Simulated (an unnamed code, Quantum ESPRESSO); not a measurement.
# Ir(100) under a row of overlayers, part 2 of 9

Which overlayers raise and which lower the work function of Ir(100), and does electronegativity predict it?

Quantum ESPRESSO 7.5; plane-wave DFT, PBE, GBRV ultrasoft pseudopotentials; geometry by the unnamed code with PAW datasets.

So far. Step 2 (Relaxation with the unnamed code, clean face): The relaxation lowers the energy by 8 meV an atom. Held were the atoms numbered 1, 2 and 3; the forces quoted are those on the free ones.

## Step 3: Ground state, clean face

Open boundaries by another road: assume_isolated = 'esm' with bc1, the slab centred on z = 0.

Level of this step: plane-wave DFT, PBE, GBRV ultrasoft pseudopotentials (Quantum ESPRESSO 7.5).

Input file clean.esm.in:

```
&control
  prefix = 'clean.esm'
  outdir = './out'
  pseudo_dir = './pseudo'
  calculation = 'scf'
  tprnfor = .true.
/
&system
  ibrav = 0
  nat = 5
  ntyp = 1
  ecutwfc = 40
  ecutrho = 200
  occupations = 'smearing'
  smearing = 'mv'
  degauss = 0.02
  assume_isolated = 'esm'
  esm_bc = 'bc1'
/
&electrons
  conv_thr = 1e-07
  mixing_beta = 0.4
  electron_maxstep = 120
  mixing_mode = 'local-TF'
/
ATOMIC_SPECIES
  Ir  192.2170  ir_pbe_v1.2.uspp.F.UPF
CELL_PARAMETERS angstrom
  2.71529003980000 0.00000000000000 0.00000000000000
  0.00000000000000 2.71529003980000 0.00000000000000
  0.00000000000000 0.00000000000000 23.68000000000000
ATOMIC_POSITIONS crystal
  Ir  0.000000000000 0.000000000000 -0.161913379812
  Ir  0.500000000000 0.500000000000 -0.080832298712
  Ir  0.000000000000 0.000000000000 0.000248782388
  Ir  0.500000000000 0.500000000000 0.084083191562
  Ir  -0.000000000000 0.000000000000 0.161913379812
K_POINTS automatic
  10 10 1 0 0 0
```

Launch:

```
> OMP_NUM_THREADS=1 mpirun -n 4 pw.x -nk 4 -in clean.esm.in > clean.esm.out
```

What it wrote:

```text
Program PWSCF v.7.5 starts
[citation notice left out]

     Parallel version (MPI & OpenMP), running on       4 processor cores
     Number of MPI processes:                 4
     Threads/MPI process:                     1

     MPI processes distributed on     1 nodes
[...]
Current dimensions of program PWSCF are:
     Max number of different atomic species (ntypx) = 10
     Max number of k-points (npk) =  40000
     Max angular momentum in pseudopotentials (lmaxx) =  4
     Message from routine setup:
     using ibrav=0 with symmetry is DISCOURAGED, use correct ibrav instead

     K-points division:     npool     =       4
     Subspace diagonalization in iterative solution of the eigenvalue problem:
     a serial algorithm will be used

     G-vector sticks info
     --------------------
     sticks:   dense  smooth     PW     G-vecs:    dense   smooth      PW
     Sum         421     341    109                56453    40345    7395

     Using Slab Decomposition

     bravais-lattice index     =            0
     lattice parameter (alat)  =       5.1312  a.u.
     unit-cell volume          =    1178.1776 (a.u.)^3
     number of atoms/cell      =            5
     number of atomic types    =            1
     number of electrons       =        75.00
     number of Kohn-Sham states=           46
     kinetic-energy cutoff     =      40.0000  Ry
     charge density cutoff     =     200.0000  Ry
     scf convergence threshold =      1.0E-07
     mixing beta               =       0.4000
     number of iterations used =            8  local-TF  mixing
     Exchange-correlation= SLA  PW   PBE  PBE
                           (   1   4   3   4   0   0   0)

     Effective Screening Medium Method
     =================================
     Boundary Conditions: Vacuum-Slab-Vacuum
     total charge in unit cell        =   0.0000
     grid points for fit at edges     =        4

     celldm(1)=   5.131155  celldm(2)=   0.000000  celldm(3)=   0.000000
     celldm(4)=   0.000000  celldm(5)=   0.000000  celldm(6)=   0.000000

     crystal axes: (cart. coord. in units of alat)
               a(1) = (   1.000000   0.000000   0.000000 )
               a(2) = (   0.000000   1.000000   0.000000 )
               a(3) = (   0.000000   0.000000   8.720984 )

     reciprocal axes: (cart. coord. in units 2 pi/alat)
               b(1) = (  1.000000  0.000000  0.000000 )
               b(2) = (  0.000000  1.000000  0.000000 )
               b(3) = (  0.000000  0.000000  0.114666 )

     PseudoPot. # 1 for Ir read from file:
     ./pseudo/ir_pbe_v1.2.uspp.F.UPF
     Pseudo is Ultrasoft + core correction, Zval = 15.0
     Generated by new atomic code, or converted to UPF format
     Using radial grid of  983 points,  7 beta functions with:
                l(1) =   0
                l(2) =   0
                l(3) =   1
                l(4) =   1
                l(5) =   1
                l(6) =   2
                l(7) =   2
     Q(r) pseudized with  8 coefficients,  rinner =    1.400   1.400   1.400
                                                       1.400   1.400

     atomic species   valence    mass     pseudopotential
     Ir               15.00   192.21700     Ir( 1.00)

      8 Sym. Ops. (no inversion) found

   Cartesian axes

     site n.     atom                  positions (alat units)
         1        Ir     tau(   1) = (   0.0000000   0.0000000  -1.4120439  )
         2        Ir     tau(   2) = (   0.5000000   0.5000000  -0.7049372  )
         3        Ir     tau(   3) = (   0.0000000   0.0000000   0.0021696  )
         4        Ir     tau(   4) = (   0.5000000   0.5000000   0.7332881  )
         5        Ir     tau(   5) = (   0.0000000   0.0000000   1.4120439  )

     number of k points=    21  Marzari-Vanderbilt smearing, width (Ry)=  0.0200
                       cart. coord. in units 2pi/alat
        k(    1) = (   0.0000000   0.0000000   0.0000000), wk =   0.0200000
        k(    2) = (   0.0000000   0.1000000   0.0000000), wk =   0.0800000
        k(    3) = (   0.0000000   0.2000000   0.0000000), wk =   0.0800000
        k(    4) = (   0.0000000   0.3000000   0.0000000), wk =   0.0800000
        k(    5) = (   0.0000000   0.4000000   0.0000000), wk =   0.0800000
        k(    6) = (   0.0000000  -0.5000000   0.0000000), wk =   0.0400000
        k(    7) = (   0.1000000   0.1000000   0.0000000), wk =   0.0800000
        k(    8) = (   0.1000000   0.2000000   0.0000000), wk =   0.1600000
        k(    9) = (   0.1000000   0.3000000   0.0000000), wk =   0.1600000
        k(   10) = (   0.1000000   0.4000000   0.0000000), wk =   0.1600000
[...]
k(   21) = (  -0.5000000  -0.5000000   0.0000000), wk =   0.0200000

     Dense  grid:    56453 G-vectors     FFT dimensions: (  24,  24, 216)

     Smooth grid:    40345 G-vectors     FFT dimensions: (  24,  24, 192)

     Initial potential from superposition of free atoms

     starting charge      72.4998, renormalised to      75.0000

     negative rho (up, down):  1.816E+00 0.000E+00
     Starting wfcs are   60 randomized atomic wfcs

     Self-consistent Calculation

     iteration #  1     ecut=    40.00 Ry     beta= 0.40
     Davidson diagonalization with overlap
     ethr =  1.00E-02,  avg # of iterations =  3.5

     negative rho (up, down):  1.663E+00 0.000E+00

     total energy              =    -908.99302709 Ry
     estimated scf accuracy    <       7.00703347 Ry

     iteration #  2     ecut=    40.00 Ry     beta= 0.40
[...]
negative rho (up, down):  1.524E+00 0.000E+00

[...]
total energy              =    -908.40969763 Ry
     estimated scf accuracy    <       2.36797923 Ry

     iteration #  3     ecut=    40.00 Ry     beta= 0.40
[...]
negative rho (up, down):  1.506E+00 0.000E+00

[...]
total energy              =    -908.44716156 Ry
     estimated scf accuracy    <       0.30110068 Ry

     iteration #  4     ecut=    40.00 Ry     beta= 0.40
[...]
negative rho (up, down):  1.560E+00 0.000E+00

[...]
total energy              =    -908.67042234 Ry
     estimated scf accuracy    <       0.07644687 Ry

     iteration #  5     ecut=    40.00 Ry     beta= 0.40
[...]
total energy              =    -908.70533631 Ry
     estimated scf accuracy    <       0.01835754 Ry

     iteration # 11     ecut=    40.00 Ry     beta= 0.40
[...]
c_bands:  2 eigenvalues not converged
[...]
negative rho (up, down):  1.567E+00 0.000E+00

[...]
total energy              =    -908.69331609 Ry
     estimated scf accuracy    <       0.03687634 Ry

     iteration # 12     ecut=    40.00 Ry     beta= 0.40
[...]
negative rho (up, down):  1.546E+00 0.000E+00

[...]
total energy              =    -908.68978320 Ry
     estimated scf accuracy    <       0.01193628 Ry

     iteration # 13     ecut=    40.00 Ry     beta= 0.40
[...]
c_bands:  1 eigenvalues not converged
[...]
negative rho (up, down):  1.544E+00 0.000E+00

[...]
total energy              =    -908.69844311 Ry
     estimated scf accuracy    <       0.00325125 Ry

     iteration # 14     ecut=    40.00 Ry     beta= 0.40
[...]
negative rho (up, down):  1.546E+00 0.000E+00

[...]
total energy              =    -908.69806296 Ry
     estimated scf accuracy    <       0.00717708 Ry

[...]
iteration # 28     ecut=    40.00 Ry     beta= 0.40
[...]
negative rho (up, down):  1.547E+00 0.000E+00

[...]
total energy              =    -908.70195828 Ry
     estimated scf accuracy    <       0.00001348 Ry

     iteration # 29     ecut=    40.00 Ry     beta= 0.40
[...]
negative rho (up, down):  1.547E+00 0.000E+00

[...]
total energy              =    -908.70197539 Ry
     estimated scf accuracy    <       0.00000761 Ry

     iteration # 30     ecut=    40.00 Ry     beta= 0.40
[...]
negative rho (up, down):  1.547E+00 0.000E+00

[...]
total energy              =    -908.70196037 Ry
     estimated scf accuracy    <       0.00000298 Ry

     iteration # 31     ecut=    40.00 Ry     beta= 0.40
[...]
negative rho (up, down):  1.547E+00 0.000E+00

[...]
total energy              =    -908.70209621 Ry
     estimated scf accuracy    <       0.00000229 Ry

     iteration # 32     ecut=    40.00 Ry     beta= 0.40
[...]
negative rho (up, down):  1.547E+00 0.000E+00

[...]
total energy              =    -908.70218800 Ry
     estimated scf accuracy    <       0.00000063 Ry

     iteration # 33     ecut=    40.00 Ry     beta= 0.40
[...]
negative rho (up, down):  1.547E+00 0.000E+00

[...]
total energy              =    -908.70216486 Ry
     estimated scf accuracy    <       0.00000089 Ry

     iteration # 34     ecut=    40.00 Ry     beta= 0.40
[...]
negative rho (up, down):  1.547E+00 0.000E+00

[...]
total energy              =    -908.70214217 Ry
     estimated scf accuracy    <       0.00000068 Ry

     iteration # 35     ecut=    40.00 Ry     beta= 0.40
[...]
negative rho (up, down):  1.547E+00 0.000E+00

[...]
End of self-consistent calculation

          k = 0.0000 0.0000 0.0000 (  5083 PWs)   bands (ev):

   -55.5128 -55.3384 -55.1123 -55.1123 -55.0540 -55.0540 -55.0144 -54.8908
   -54.8908 -54.3914 -54.3587 -54.3587 -54.3143 -54.2541 -54.2541 -15.9405
   -14.6042 -13.2182 -12.6615 -12.5221 -12.3958 -11.9253 -10.8553  -9.8591
    -9.4458  -9.0057  -9.0057  -8.2020  -8.1658  -8.1658  -7.5465  -7.1739
    -6.8598  -6.7307  -6.7307  -6.4815  -6.0908  -5.3374  -5.2420  -5.2420
    -4.9947  -4.6794  -4.5368  -4.3304  -4.3304  -3.8057

          k = 0.0000 0.1000 0.0000 (  5049 PWs)   bands (ev):

   -55.5003 -55.3463 -55.1479 -55.1237 -55.1049 -55.0491 -54.9887 -54.9305
   -54.8911 -54.3984 -54.3851 -54.3566 -54.3115 -54.2918 -54.2515 -15.6597
   -14.3609 -13.0032 -12.4634 -12.3087 -12.1870 -11.7255 -10.7233  -9.8128
    -9.2931  -9.0685  -8.9335  -8.8034  -8.2199  -8.1971  -7.5929  -7.2091
    -7.1078  -6.8536  -6.6392  -6.2702  -6.1683  -5.9968  -5.8610  -5.4218
    -4.9586  -4.9096  -4.6855  -4.2527  -3.7197  -2.2398

          k = 0.0000 0.2000 0.0000 (  5006 PWs)   bands (ev):

   -55.4715 -55.3812 -55.2532 -55.2228 -55.0849 -55.0361 -55.0189 -54.9866
   -54.8928 -54.4921 -54.3913 -54.3786 -54.3511 -54.3025 -54.2446 -14.8956
   -13.7901 -12.6306 -12.1466 -11.8901 -11.6047 -10.9414 -10.1121  -9.8055
    -9.2122  -8.9954  -8.9403  -8.9134  -8.7635  -8.4108  -7.8112  -7.7213
    -7.4132  -7.1592  -6.6941  -6.6182  -6.4173  -6.3119  -6.0975  -5.3644
    -5.0714  -4.6432  -4.5027  -4.3769  -2.3458  -0.5112

          k = 0.0000 0.3000 0.0000 (  5002 PWs)   bands (ev):

   -55.4780 -55.4502 -55.3458 -55.3253 -55.0904 -55.0595 -55.0179 -55.0098
   -54.8977 -54.6022 -54.5076 -54.3724 -54.3443 -54.2953 -54.2361 -13.8991
   -13.3162 -12.5371 -11.8791 -11.6719 -10.7116 -10.1167  -9.7877  -9.3160
    -9.2103  -9.0577  -8.7415  -8.7110  -8.6219  -8.5211  -8.1204  -8.0259
    -7.9123  -7.8193  -6.8234  -6.4858  -6.1182  -5.8767  -5.6698  -5.5846
    -4.9256  -4.7329  -4.4967  -3.6413  -1.1395   0.7554

          k = 0.0000 0.4000 0.0000 (  5014 PWs)   bands (ev):

   -55.5537 -55.5130 -55.4450 -55.3228 -55.1220 -55.0406 -55.0390 -54.9990
   -54.9058 -54.6839 -54.5967 -54.3693 -54.3389 -54.2904 -54.2292 -13.2019
   -13.1621 -12.5085 -11.8938 -11.2792 -10.1950  -9.9275  -9.7300  -9.4045
    -9.0134  -8.9788  -8.9716  -8.8983  -8.4837  -8.4350  -8.3157  -8.1762
    -7.2076  -7.0357  -6.5226  -6.4545  -5.4100  -5.2854  -5.2115  -4.9970
    -4.7375  -4.6761  -4.3825  -2.8941  -1.1587  -0.1899

          k = 0.0000-0.5000 0.0000 (  5046 PWs)   bands (ev):

   -55.5893 -55.5352 -55.4913 -55.3117 -55.1292 -55.0554 -55.0315 -54.9895
   -54.9109 -54.7133 -54.6294 -54.3684 -54.3368 -54.2888 -54.2266 -13.1583
   -13.1023 -12.3448 -11.9625 -11.0308 -10.0031  -9.8234  -9.7701  -9.4870
    -9.2340  -9.1422  -9.0738  -8.8845  -8.4899  -8.3932  -8.2128  -8.0630
    -7.3608  -6.5130  -6.3370  -5.6269  -5.3099  -5.1896  -5.0846  -4.8842
    -4.6781  -3.7417  -3.2480  -2.7423  -2.7159  -0.5185

[...]
the Fermi energy is    -5.5448 ev

!    total energy              =    -908.70214963 Ry
     estimated scf accuracy    <       0.00000007 Ry
     smearing contrib. (-TS)   =       0.00204704 Ry
     internal energy E=F+TS    =    -908.70419668 Ry

     The total energy is F=E-TS. E is the sum of the following terms:
     one-electron contribution =   16069.12986710 Ry
     hartree contribution      =   -8046.58937079 Ry
     xc contribution           =    -251.78602524 Ry
     ewald contribution        =   -8679.45866774 Ry

     convergence has been achieved in  35 iterations

     negative rho (up, down):  1.547E+00 0.000E+00

     Forces acting on atoms (cartesian axes, Ry/au):

     atom    1 type  1   force =     0.00000000    0.00000000    0.02767035
     atom    2 type  1   force =     0.00000000    0.00000000   -0.04010186
     atom    3 type  1   force =     0.00000000    0.00000000    0.01375053
     atom    4 type  1   force =     0.00000000    0.00000000    0.00029041
     atom    5 type  1   force =     0.00000000    0.00000000   -0.00157344

     Total force =     0.050650     Total SCF correction =     0.002074

[...]
=------------------------------------------------------------------------------=
   JOB DONE.
=------------------------------------------------------------------------------=
[...]
```

Read from the output:

| Quantity | Value |
| --- | --- |
| free energy | -12363.5226 eV |
| Fermi energy | -5.545 eV |
| vacuum line at the lower end of the cell, over the Fermi level | 5.525 eV |
| vacuum line at the upper end of the cell, over the Fermi level | 5.565 eV |

The potential energy, planar mean oscillates, so the rows of the table below give means over windows of 1.97 Å about each position, cut where the curve ends. Its maxima inside the range that stand out by 2 % of the span (Å: eV): -2.9: -3.93, -1.0: -4.33, 1.0: -3.48, 3.0: -5.16. Its minima: -3.8: -22.4, -1.9: -22.9, 0.0: -23.0, 2.0: -23.0, 3.8: -22.5.

Electrostatic potential energy of an electron; zero at the Fermi level. The potential energy, planar mean by z; means over each step:

| z (Å) | potential energy, planar mean (eV) |
| --- | --- |
| -10.86 | 5.52 |
| -8.88 | 5.52 |
| -6.91 | 5.48 |
| -4.94 | -2.40 |
| -2.97 | -14.0 |
| -1.00 | -14.4 |
| 0.97 | -13.6 |
| 2.94 | -15.1 |
| 4.91 | -2.98 |
| 6.88 | 5.51 |
| 8.85 | 5.56 |
| 10.82 | 5.56 |

The vacuum levels are read from the outermost 0.7 Å of the cell on either side.

The run needed 35 iterations to bring the estimated error under 1e-07 Ry; the largest force on any atom, held or free, is 1.03 eV/Å.

Inside the slab this potential holds the local part of the pseudopotentials, which can be repulsive at the nuclei; only its value in the vacuum has a meaning of its own.

[end of part 2 of 9]

[Logs are printed without paths, hosts, clocks, repeated set-up lines and the standing remarks that a program may print on its own settings, such as how far it seeks lower states.]

[Hosts, paths, dates, database ids (printed as entryN), source tags and the programs' standing remarks are cut or masked in the printed files.]

[Maps of the electrostatic potential energy from the unnamed code leave out the sawtooth potential of an applied field or a dipole correction, so their vacuum need not be flat; planar profiles and work functions include it.]
